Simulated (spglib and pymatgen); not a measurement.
AgB3O5: a form to analyse

Consider the following.

```
CELL_PARAMETERS angstrom
     10.33487     0.00000     0.00000
      0.00000     8.32524     0.00000
      0.00000     0.00000     3.87359
ATOMIC_POSITIONS crystal
  Ag 0.42250 0.41130 0.74600
  Ag 0.57750 0.58870 0.24600
  Ag 0.07750 0.91130 0.24600
  Ag 0.92250 0.08870 0.74600
  B  0.66310 0.24610 0.08930
  B  0.33690 0.75390 0.58930
  B  0.83690 0.74610 0.58930
  B  0.16310 0.25390 0.08930
  B  0.68700 0.95990 0.27990
  B  0.31300 0.04010 0.77990
  B  0.81300 0.45990 0.77990
  B  0.18700 0.54010 0.27990
  B  0.52880 0.89830 0.82140
  B  0.47120 0.10170 0.32140
  B  0.97120 0.39830 0.32140
  B  0.02880 0.60170 0.82140
  O  0.53410 0.24500 0.18290
  O  0.46590 0.75500 0.68290
  O  0.96590 0.74500 0.68290
  O  0.03410 0.25500 0.18290
  O  0.70460 0.38980 0.95960
  O  0.29540 0.61020 0.45960
  O  0.79540 0.88980 0.45960
  O  0.20460 0.11020 0.95960
  O  0.73530 0.11130 0.12820
  O  0.26470 0.88870 0.62820
  O  0.76470 0.61130 0.62820
  O  0.23530 0.38870 0.12820
  O  0.63360 0.85290 0.03050
  O  0.36640 0.14710 0.53050
  O  0.86640 0.35290 0.53050
  O  0.13360 0.64710 0.03050
  O  0.57280 0.00770 0.52290
  O  0.42720 0.99230 0.02290
  O  0.92720 0.50770 0.02290
  O  0.07280 0.49230 0.52290
```

Question: Determine the space group and list the independent atoms.

Answer: Orthorhombic, point group mm2, Pearson symbol oP36; the primitive cell holds 36 atoms. Sites, in one of the equivalent choices of origin:

Space group Pna2₁ (No. 33); a = 10.3349 Å, b = 8.3252 Å, c = 3.8736 Å, α = 90.00°, β = 90.00°, γ = 90.00°

```csv
atom,site,symmetry,x,y,z
Ag,4a,1,0.0775,0.9113,0.2460
B,4a,1,0.1631,0.2539,0.0893
B,4a,1,0.1870,0.5401,0.2799
B,4a,1,0.4712,0.1017,0.3214
O,4a,1,0.0341,0.2550,0.1829
O,4a,1,0.2046,0.1102,0.9596
O,4a,1,0.2353,0.3887,0.1282
O,4a,1,0.1336,0.6471,0.0305
O,4a,1,0.0728,0.4923,0.5229
```

Structure: Materials Project mp-1194753, relaxed with DFT. By spglib and pymatgen, symprec 0.01 Å.
